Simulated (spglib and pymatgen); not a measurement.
The cell below is in an arbitrary setting: basis, origin, orientation and order of atoms are not standard.

```
LiMg
1.0
   10.89937     0.00000     0.00000
   -7.56640    -1.73856     6.40581
   -3.33296    -1.73856    -6.40581
Li Mg
6 6
Cartesian
  0.39612  -1.90150  -3.22533
 -1.72060  -1.90150   3.18048
  4.65724  -0.16292   0.00596
 -0.79244  -1.90148   0.00596
 -3.04481  -1.90150  -4.32572
 -5.16153  -1.90150   2.08009
  1.52220  -1.90150   4.19798
  3.63892  -1.90150  -2.20783
 -6.24987  -1.90150   5.30644
  4.63244  -1.90148  -5.27435
  2.51572  -1.90148   1.13146
 -4.13315  -1.90150  -1.09937
```

Problem. Reduce this cell to its standard setting and name the space group.

Solution. Monoclinic, point group m, Pearson symbol mS12; the primitive cell holds 6 atoms. Sites, in one of the equivalent choices of origin:

Space group Cm (No. 8); a = 10.899 Å, b = 3.477 Å, c = 6.746 Å, α = γ = 90.00°, β = 108.29°

```json
[
 {"atom": "Li", "site": "2a", "symmetry": "m", "x": "0.4705", "y": "0.5000", "z": "0.9483"},
 {"atom": "Li", "site": "2a", "symmetry": "m", "x": "0.1325", "y": "0.5000", "z": "0.2721"},
 {"atom": "Li", "site": "2a", "symmetry": "m", "x": "0.4816", "y": "0.5000", "z": "0.4439"},
 {"atom": "Mg", "site": "2a", "symmetry": "m", "x": "0.3082", "y": "0.0000", "z": "0.1240"},
 {"atom": "Mg", "site": "2a", "symmetry": "m", "x": "0.3100", "y": "0.0000", "z": "0.6027"},
 {"atom": "Mg", "site": "2a", "symmetry": "m", "x": "0.1305", "y": "0.5000", "z": "0.7757"}
]
```

The structure is the DFT-relaxed one (GGA, GGA+U or r2SCAN) of Materials Project entry mp-976244. Analysis: spglib and pymatgen, 0.01 Å.
